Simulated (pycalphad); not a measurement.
An equivalent pycalphad script:

```python
from pycalphad import Database, equilibrium, calculate, variables as v
import numpy as np
db = Database('COST507.tdb')
comps = ['CR', 'MG', 'VA']
phases = ['BCC_A2', 'HCP_A3', 'LIQUID']
eq = equilibrium(db, comps, phases, {v.X('MG'): 0.599, v.T: np.arange(1650, 349, -40), v.P: 101325, v.N: 1}, output=['HM', 'SM'])
```

Computed with pycalphad from the COST 507 light-alloy database (1999), at 1 atm. No gas phase is included, though pure Mg would boil below 1650 K. The data set is of 1999 and partly superseded. Phase fractions are per mole of atoms. Kinetics are ignored, which matters at the lower temperatures.

Results at three of the temperatures:

```
T = 1450.00 K, P = 101325 Pa, N = 1 mol of atoms
G = -76575 J/mol, H = 40763 J/mol, S = 80.92 J/(mol K)  (SER reference)
chemical potentials (J/mol): Cr -64950, Mg -84357
phase             fraction      x(Cr)      x(Mg)
LIQUID              0.5993   0.000585     0.9994
BCC_A2              0.4007     1.0000   4.38e-05
```

```
T = 1130.00 K, P = 101325 Pa, N = 1 mol of atoms
G = -52047 J/mol, H = 29447 J/mol, S = 72.12 J/(mol K)  (SER reference)
chemical potentials (J/mol): Cr -44248, Mg -57269
phase             fraction      x(Cr)      x(Mg)
LIQUID              0.5990    4.8e-05     1.0000
BCC_A2              0.4010     0.9999      5e-05
```

```
T = 530.00 K, P = 101325 Pa, N = 1 mol of atoms
G = -17224 J/mol, H = 5987 J/mol, S = 43.79 J/(mol K)  (SER reference)
chemical potentials (J/mol): Cr -14277, Mg -19197
phase             fraction      x(Cr)      x(Mg)
HCP_A3              0.5990   2.42e-05     1.0000
BCC_A2              0.4010     1.0000   4.22e-05
```

Changes of the phase set, refined by bisection:

| T (K) | phases above | phases below |
|---|---|---|
| 923.0 | BCC_A2 + LIQUID | BCC_A2 + HCP_A3 |

BCC_A2 is bcc; HCP_A3 is hcp.
